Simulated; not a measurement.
Potential energy curve for B₂, triplet.

Methods: CASSCF(6,8)/cc-pVTZ.

The active space was taken from AVAS on the full valence shells. The lowest solution found at each distance is kept, so the active orbitals can change their character along the curve. Natural occupation numbers of the active orbitals:

```tsv
R / Å	occupations
1.21	1.98 1.52 0.99 0.99 0.46 0.03 0.03 0.01
1.31	1.97 1.56 0.98 0.98 0.42 0.04 0.04 0.01
1.38	1.97 1.59 0.98 0.98 0.38 0.04 0.04 0.01
1.44	1.97 1.62 0.98 0.98 0.36 0.04 0.04 0.01
1.52	1.97 1.64 0.97 0.97 0.33 0.05 0.05 0.02
1.58	1.96 1.66 0.97 0.97 0.31 0.06 0.06 0.02
1.61	1.96 1.67 0.97 0.97 0.30 0.06 0.06 0.02
1.64	1.96 1.68 0.97 0.97 0.29 0.06 0.06 0.02
1.70	1.96 1.70 0.96 0.96 0.27 0.06 0.06 0.02
1.77	1.95 1.71 0.96 0.96 0.25 0.07 0.07 0.02
```

The scan ran from 1.21 to 6.53 Å; beyond the distances shown full CI changes its symmetry label.
